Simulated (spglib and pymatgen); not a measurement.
# NdAl₃(BO₃)₄: a form to analyse

Space group C2/c (No. 15); a = 7.3308 Å, b = 9.4326 Å, c = 11.2522 Å, α = γ = 90.00°, β = 103.55°

| atom | site | symmetry | x | y | z |
|---|---|---|---|---|---|
| Nd | 4e | 2 | 0.0000 | 0.0365 | 0.7500 |
| Al | 4e | 2 | 0.0000 | 0.4115 | 0.2500 |
| Al | 8f | 1 | 0.0550 | 0.2502 | 0.0282 |
| B | 8f | 1 | 0.2516 | 0.0287 | 0.5057 |
| B | 8f | 1 | 0.3067 | 0.1858 | 0.2778 |
| O | 8f | 1 | 0.3124 | 0.0427 | 0.2577 |
| O | 8f | 1 | 0.0623 | 0.2417 | 0.6373 |
| O | 8f | 1 | 0.0952 | 0.0980 | 0.4385 |
| O | 8f | 1 | 0.0956 | 0.3978 | 0.4257 |
| O | 8f | 1 | 0.2500 | 0.3806 | 0.0033 |
| O | 8f | 1 | 0.1595 | 0.2633 | 0.2050 |

Primitive lattice vectors (Å):
```
 3.6654  -4.7163   0.0000
 3.6654   4.7163   0.0000
-2.6368   0.0000  10.9389
```

Problem. Compute the reciprocal basis b1, b2, b3 (a_i·b_j = 2π δ_ij).

Solution. rows in 1/Å:
```
 0.8571  -0.6661   0.2066
 0.8571   0.6661   0.2066
 0.0000   0.0000   0.5744
```

Zone volume 0.6559 Å⁻³.

Problem. How many irreducible k-points remain of a Γ-centred 4×4×2 mesh, with time reversal?

Solution. 14 of 32.

The structure is the DFT-relaxed one (GGA, GGA+U or r2SCAN) of Materials Project entry mp-6535. Worked out with spglib and pymatgen to 0.01 Å.
